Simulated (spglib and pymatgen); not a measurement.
## In₆Se₇: a form to analyse

Input:

```
In6Se7
1.0
    9.61999     0.00000     0.00000
    0.00000     4.13433     0.00000
   -3.41232     0.00000    17.70178
In Se
12 14
Direct
  0.52635   0.24334   0.72800
  0.47365   0.74334   0.27200
  0.67170   0.24856   0.53376
  0.32830   0.74856   0.46624
  0.01566   0.75298   0.60397
  0.98434   0.25298   0.39603
  0.35267   0.25471   0.04696
  0.64733   0.75471   0.95304
  0.06878   0.75422   0.12423
  0.93122   0.25422   0.87577
  0.18076   0.25499   0.81307
  0.81924   0.75499   0.18693
  0.75929   0.25409   0.27313
  0.24071   0.75409   0.72687
  0.75384   0.75364   0.82037
  0.24616   0.25364   0.17963
  0.52986   0.74653   0.59265
  0.47014   0.24653   0.40735
  0.44390   0.25568   0.90814
  0.55610   0.75568   0.09186
  0.87910   0.25122   0.65810
  0.12090   0.75122   0.34190
  0.83582   0.25313   0.00617
  0.16418   0.75313   0.99383
  0.16914   0.24181   0.53199
  0.83086   0.74181   0.46801
```

Q: Determine the space group and list the independent atoms.

A: Monoclinic, point group 2, Pearson symbol mP26; the primitive cell holds 26 atoms. Sites, in one of the equivalent choices of origin:

Space group P2₁ (No. 4); a = 9.6200 Å, b = 4.1343 Å, c = 18.0277 Å, α = γ = 90.00°, β = 100.91°

```csv
atom,site,symmetry,x,y,z
In,2a,1,0.4737,0.7433,0.2720
In,2a,1,0.6717,0.2486,0.5338
In,2a,1,0.0157,0.7530,0.6040
In,2a,1,0.3527,0.2547,0.0470
In,2a,1,0.0688,0.7542,0.1242
In,2a,1,0.1808,0.2550,0.8131
Se,2a,1,0.7593,0.2541,0.2731
Se,2a,1,0.2462,0.2536,0.1796
Se,2a,1,0.4701,0.2465,0.4073
Se,2a,1,0.5561,0.7557,0.0919
Se,2a,1,0.1209,0.7512,0.3419
Se,2a,1,0.8358,0.2531,0.0062
Se,2a,1,0.1691,0.2418,0.5320
```

The structure is the DFT-relaxed one (GGA, GGA+U or r2SCAN) of Materials Project entry mp-567596. By spglib and pymatgen, symprec 0.01 Å.
